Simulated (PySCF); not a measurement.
Computed shifts of a molecule C3H6O2Si, PBE0/pcSseg-1 (PySCF), GIAO, gas phase, atoms alike by connectivity averaged where their shifts nearly agree, in ppm (number of nuclei): ¹³C: 245.4 (1), 108.5 (1), 21.4 (1). ²⁹Si: 24.1 (1). ¹H: 6.31 (2), 5.29 (1), 1.63 (3). References: ¹³C against TMS (σ = 186.3 ppm); ¹⁷O against H2O (σ = 334.2 ppm); ²⁹Si against TMS (σ = 352.7 ppm); ¹H against TMS (σ = 31.56 ppm), references at their B3LYP-D3(BJ)/def2-TZVP geometries, non-relativistic. Geometry optimised at PBE0-D3(BJ)/def2-SVP. The values are those of a single conformer.

Which molecule gave these data?
A) C[C@H]1O[SiH2]C1=O
B) C[C@@H]1[SiH2]OC1=O
C) O=C1OCC[SiH2]1
D) C=C1OC[Si@@H]1O

A, C[C@H]1O[SiH2]C1=O
